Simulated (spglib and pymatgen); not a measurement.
## BP: a form to analyse

This cell was written in a non-standard basis with a shifted origin.

```
BP
1.0
    4.78248    -2.76117     0.00000
    1.59416     2.76117    -5.29007
   -1.59416     2.76117     0.00000
B P
2 2
Direct
  0.63177   0.60595   0.66611
  0.46511   0.10595   0.66611
  0.83929   0.73177   0.41447
  0.00595   0.23177   0.41447
```

### Question
Determine the space group and list the independent atoms.

### Answer
Hexagonal, point group 6mm, Pearson symbol hP4, wurtzite structure; the primitive cell holds 4 atoms. Sites, in one of the equivalent choices of origin:

Space group P6₃mc (No. 186); a = 3.188 Å, b = 3.188 Å, c = 5.290 Å, α = 90.00°, β = 90.00°, γ = 120.00°

| atom | site | symmetry | x | y | z |
|---|---|---|---|---|---|
| B | 2b | 3m. | 0.3333 | 0.6667 | 0.0004 |
| P | 2b | 3m. | 0.3333 | 0.6667 | 0.3746 |

Structure: Materials Project mp-1008559, relaxed with DFT. Worked out with spglib and pymatgen to 0.01 Å.
